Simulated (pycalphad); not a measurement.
Source of the numbers: pycalphad with the COST 507 light-alloy database (1999); pressure 1 atm. The data set is of 1999 and partly superseded. Amounts are mole fractions of atoms. Kinetics are ignored, which matters at the lower temperatures.

### Question
Give the equilibrium state of Mg-4.593Al-0.05978Li (wt.%) at 410 K.

### Answer
HCP_A3, fraction 0.934, with 1.7 Al, 0.05 Li wt.%; ALMG_GAMMA, fraction 0.065, with 43.9 Al, no Li wt.%; ALLI, fraction 0.001, with 80.0 Al, 19.9 Li wt.%.

### Question
Give the equilibrium state of Mg-4.593Al-0.05978Li (wt.%) at 510 K.

### Answer
HCP_A3, fraction 0.991, with 4.2 Al, 0.06 Li wt.%; ALMG_GAMMA, fraction 0.009, with 43.8 Al, no Li wt.%.

Database names, with the compositions (at.%) that they take in these runs: ALMG_GAMMA: Mg 59 Al 41; ALLI: Al 51 Li 49. HCP_A3 is hcp. An entry "none" or "no" means that the model of the phase leaves that element out.
